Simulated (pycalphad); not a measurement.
# Effect of Al content in Ce-Al

Computed with pycalphad from the COST 507 light-alloy database (1999), at 1 atm. The data set is of 1999 and partly superseded. Phase fractions are per mole of atoms.

```
alloy               liquidus (°C)  first solid  solidus (°C)          phases at 367 °C
------------------  -------------  -----------  ------------  ------------------------
Ce-0.2412Al (wt.%)            778          bcc           584  fcc 0.95, AL_CEND3H 0.05
Ce-0.4873Al (wt.%)            757          bcc           584  fcc 0.90, AL_CEND3H 0.10
Ce-0.995Al (wt.%)               …          fcc           584                         …
Ce-2.077Al (wt.%)             661          fcc           584  fcc 0.60, AL_CEND3H 0.40
Ce-3.257Al (wt.%)             592    AL_CEND3H           584  AL_CEND3H 0.60, fcc 0.40
```

**Question.** What belongs in the gaps?

**Answer.** 
- Ce-0.995Al (wt.%), liquidus (°C): 720
- Ce-0.995Al (wt.%), phases at 367 °C: fcc 0.80, AL_CEND3H 0.20

Database names, with the compositions (at.%) that they take in these runs: AL_CEND3H: Ce 75 Al 25.
